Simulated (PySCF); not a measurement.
Gas-phase reaction: 3 HCN + 6 H2 + 2 C3H6 (propylene) ⇌ 3 (CH3)3N

Computed with PySCF and rigid-rotor harmonic-oscillator thermochemistry at 1 bar. † marks an energy on the PBE0/def2-TZVP geometry and frequencies; other levels use their own. 6-31G* has spherical d functions here. All species are closed-shell singlets. B3LYP is the form with VWN-RPA correlation.

| level | ΔH°(298 K), kJ |
|---|---|
| B3LYP/def2-TZVP† | [?] |
| BLYP/def2-TZVP† | -337 |
| HF/6-31G* | -526 |
| PBE/def2-TZVP† | [?] |
| LDA/def2-TZVP† | -905 |
| ωB97X-V/def2-TZVP† | [?] |

Q: Complete the blanks.

A: 
- B3LYP/def2-TZVP†, ΔH°(298 K), kJ: -460
- PBE/def2-TZVP†, ΔH°(298 K), kJ: -558
- ωB97X-V/def2-TZVP†, ΔH°(298 K), kJ: -615
